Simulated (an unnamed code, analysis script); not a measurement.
# BaOsO3: how near to magnetism, part 2 of 2

Aim: the energy of BaOsO3 as its total moment is fixed at a series of values, and its answer to a field.

unnamed code; PBE, PAW (JTH files).

So far. Step 7 (Total moment fixed at 1.5 μB): The energy is 97.8 meV from the state without spin, and the largest site carries 0.732 μB.

### 8. No field, tight threshold

Level of this step: unnamed-code DFT, collinear, uniform magnetic field on the spins; PBE, PAW JTH (unnamed code).

A field gives a second route to the same curve. A thousand tesla shift each spin by 58 meV, and the threshold is tightened so that small induced moments are resolved.

File input.yaml:

```yaml
crystal:
  lattice:
    - [4.06423, 0.0, 0.0]
    - [0.0, 4.06423, 0.0]
    - [0.0, 0.0, 4.06423]
  atoms:
    - { symbol: Ba, position: [0.0, 0.0, 0.0] }
    - { symbol: Os, position: [0.5, 0.5, 0.5], spin: 0.3 }
    - { symbol: O, position: [0.0, 0.5, 0.5] }
    - { symbol: O, position: [0.5, 0.0, 0.5] }
    - { symbol: O, position: [0.5, 0.5, 0.0] }
magnetization:
  spin_polarized: true
kpoints:
  mp_grid: { grid: [4, 4, 4] }
hamiltonian:
  xc: pbe
  pseudopotentials: { kind: paw, source: jth }
scf:
  occupations: { method: fermi_dirac, width: 0.1 }
  max_iter: 120
  convergence: { dr2_threshold: 1.0e-10 }
basis:
  ecutwfc: 1380.0
```

The run is started by

```sh
> dft run input.yaml --threads 1 --pin off --max-ram 2048MiB --backend cpu --events-out ev --progress --plain --runs-dir out
```

Numbers of over 12 decimals in the logs are rounded to 6 here.

Output:

```text
[...]
Crystal: 5 atoms, lattice volume = 67.133 Å³
Basis set: ecut = 1380 eV, 7809 PW (Γ)
Bands: 24, of which v1, the nominal top of the filled ones, is band 18 counted from 1 (17 counted from 0)
Symmetry: 48 space group operations
[...]
k-points: 10 of 64
[...]
Starting moments: Σ|m| = 0.3 μB on 1 of 5 sites
[...]
Per-site moments (μB) at R_I (Å): [(-4.4893768028474285e-9, 1.185461), (1.8994929707040276e-6, 0.838247), (3.5028178596228126e-7, 0.838247), (3.502817860913983e-7, 0.838247), (3.502817859894253e-7, 0.838247)]
Free energy (F): -17130.164914 eV
[...]
Internal energy: -17130.052123 eV  (E = F + TS)
E sigma→0 (E₀):  -17130.108518 eV
Entropy (-TS):   -0.112792 eV (-22.558 meV/atom)
Fermi energy:    12.473521 eV
[...]
[key lines of the parts left out:]
SCF converged after 13 iterations
Magnetization: 0.0000 μB (18.0000 up, 18.0000 down)
```

Elapsed: 12 s, on 1 thread of Arm Neoverse V2, shared host; peak memory 0.57 GiB.

The net moment is 0 μB a cell.

### 9. Field of 2000 T

Changes to input.yaml since step 8:

```diff
@@ -13,2 +13,3 @@
   spin_polarized: true
+  magnetic_field: 2000.0
 kpoints:
```

Output:

```text
[...]
Crystal: 5 atoms, lattice volume = 67.133 Å³
Basis set: ecut = 1380 eV, 7809 PW (Γ)
Bands: 24, of which v1, the nominal top of the filled ones, is band 18 counted from 1 (17 counted from 0)
Symmetry: 48 space group operations
[...]
k-points: 10 of 64
[...]
Starting moments: Σ|m| = 0.3 μB on 1 of 5 sites
[...]
Absolute magnetization: 1.3463 μB (∫|ρ↑−ρ↓|, with the PAW one-centre terms)
[...]
Per-site moments (μB) at R_I (Å): [(0.00364514, 1.185461), (0.648409, 0.838247), (0.115753, 0.838247), (0.115753, 0.838247), (0.115753, 0.838247)]
Free energy (F): -17130.241723 eV
[...]
Internal energy: -17130.134316 eV  (E = F + TS)
E sigma→0 (E₀):  -17130.188020 eV
Entropy (-TS):   -0.107407 eV (-21.481 meV/atom)
Fermi energy:    12.410285 eV
[...]
[key lines of the parts left out:]
SCF converged after 17 iterations
Magnetization: 1.3322 μB (18.6661 up, 17.3339 down)
```

It took 13 s on 1 thread; peak memory 0.57 GiB.

The net moment is 1.33 μB a cell.

The other 2 runs of this kind were made alike; their results stand in the table below.

### 10. E(M) and M(B)

The energy less the state without spin by total moment:

```
total moment (μB/cell)  energy less the state without spin (meV/cell)
                 0.000                                              0
                 0.167                                          0.793
                 0.333                                           3.32
                 0.500                                           8.17
                 0.667                                           16.2
                 0.833                                           27.9
                 1.000                                           42.4
                 1.167                                           59.2
                 1.333                                           77.5
                 1.500                                           97.8
```

The field that holds a moment is half the difference of the two Fermi levels over μB.

The field that holds the moment by total moment:

```
total moment (μB/cell)  field that holds the moment (T)
                 0.167                              167
                 0.333                              368
                 0.500                              653
                 0.667                             1027
                 0.833                             1375
                 1.000                             1629
                 1.167                             1822
                 1.333                             2001
                 1.500                             2213
```

Site moments:

```
total (μB)  Ba no. 1 (μB)  Os no. 2 (μB)  O no. 3 (μB)  O no. 4 (μB)  O no. 5 (μB)
     0.167              0         0.0806        0.0158        0.0158        0.0158
     0.333              0         0.1608        0.0315        0.0315        0.0315
       0.5        2.00e-4         0.2417        0.0469        0.0469        0.0469
     0.667        5.00e-4         0.3227        0.0619        0.0619        0.0619
     0.833         0.0011         0.4035        0.0761        0.0761        0.0761
         1         0.0018          0.485        0.0898        0.0898        0.0898
     1.167         0.0027         0.5669         0.103         0.103         0.103
     1.333         0.0036         0.6488        0.1158        0.1158        0.1158
       1.5         0.0047         0.7316        0.1283        0.1283        0.1283
```

Total moment against field:

```
field (T)  total moment (μB/cell)
        0                  3.8e-6
      500                   0.418
     1000                   0.655
     2000                    1.33
```

The mesh is too coarse for a Stoner analysis.

### 11. Summary of results

| Quantity | Value |
| --- | --- |
| state of the free run | non-magnetic |
| net moment of the free run | 0 μB |
| energy of the free run from the state without spin | 0 meV a cell |
| lowest of the fixed moments tried | M = 0 μB, 0 meV |
| dM/dB between 0 and 500 T | 0.836 μB a cell per 1000 T |

**Reading.** From parallel starts in this cell no moment survives, so no ferromagnetic state is found at this level (opposed orders were not tried), but it is near: a cell moment of 0.5 μB costs only 8.2 meV. E(M) is lowest at M = 0 and costs 97.8 meV at 1.5 μB. The two routes can be compared: 2000 T induce 1.33 μB, and the fixed-moment runs need about 2000 T for that moment, by interpolation. The field acts on spins alone. The 13 fixed-moment and field runs took 2.8 min of wall time, added up. The mesh is coarse for a state with partly filled levels, so small values and close rankings are not settled. Energies are free energies at a smearing of 0.1 eV, and with partly filled levels differences shift, at times strongly, as the smearing goes to zero.

[Logs and program files are shortened in this print: banners, set-up blocks, solver, clock and traceback lines can be left out without a mark of their own.]

[Logs are printed without paths, hosts, clocks, repeated set-up lines and the standing remarks that a program may print on its own settings, such as how far it seeks lower states.]

[Hosts, paths, dates, database ids (printed as entryN), source tags and the programs' standing remarks are cut or masked in the printed files.]
